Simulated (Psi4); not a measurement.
C$_{3}$H$_{12}$BN, charge +1, doublet, geometry from GFN2-xTB (a state made from the parent by changing its charge; the spin is typed, not shown lowest). Base run: Psi4 with CCSD(T)/STO-3G.

The Psi4 input:
```
memory 2 GB

molecule mol {
1 2
  B     0.700046    0.994396    1.023372
  H     1.867004    1.183488    0.766356
  H     0.552262    2.151384    0.701885
  H     0.469515    0.719895    2.139140
  C     0.314661    0.355197   -1.387441
  N     0.011229    0.016345    0.014878
  C    -1.450516    0.072086    0.209290
  C     0.476756   -1.358569    0.279683
  H    -0.176833   -0.344112   -2.064374
  H     1.387108    0.308398   -1.567260
  H    -0.034168    1.359378   -1.621105
  H    -1.707343   -0.207634    1.228763
  H    -1.950147   -0.613205   -0.476621
  H    -1.819622    1.079020    0.022969
  H    -0.001033   -2.058848   -0.406697
  H     1.555176   -1.425725    0.147731
  H     0.233843   -1.650718    1.299016
}

set basis sto-3g
set reference uhf

energy('ccsd(t)')
print_variables()
```

Variants of this job, named by their change:

```csv
change,ΔE vs base (mEh),MP2 correlation (Eh),basis functions,core-seconds (rough),outcome
base,0.000,-0.25561,37,20,converged
scf_type = pk; mp2_type = conv,0.000,-0.25561,37,20,converged
method = mp2.5,54.829,-0.25555,37,7,converged
method = lccd,-1.189,-0.25561,37,7,converged
method = scs-mp2,57.252,-0.25561,37,5,converged
method = mp3,27.361,-0.25555,37,6,converged
puream = off,0.000,-0.25561,37,20,converged
cc_type = df,-,-,-,-,input refused
method = cisd,-,-,-,-,input refused
puream = on,0.000,-0.25561,37,20,converged
```

Open shells are given as the SCF converged; they aren't shown to be the lowest states, and a large step between rows can be another state.

- cc_type = df: ended with `psi4.driver.p4util.exceptions.MissingMethodError: Method=ccsd(t) is not available for any derivative level under conditions CC_TYPE=DF, REFERENCE=UHF, FREEZE_CORE=FALSE, QC_MODULE=(auto). See https://psicode.org/psi4manual/master/introduction.html#ss-ccsd-prt-`
- method = cisd: ended with `psi4.driver.p4util.exceptions.MissingMethodError: Method=cisd is not available for any derivative level under conditions CI_TYPE=CONV, REFERENCE=UHF, FREEZE_CORE=FALSE, QC_MODULE=(auto). See https://psicode.org/psi4manual/master/introduction.html#ss-cisd. Or d`
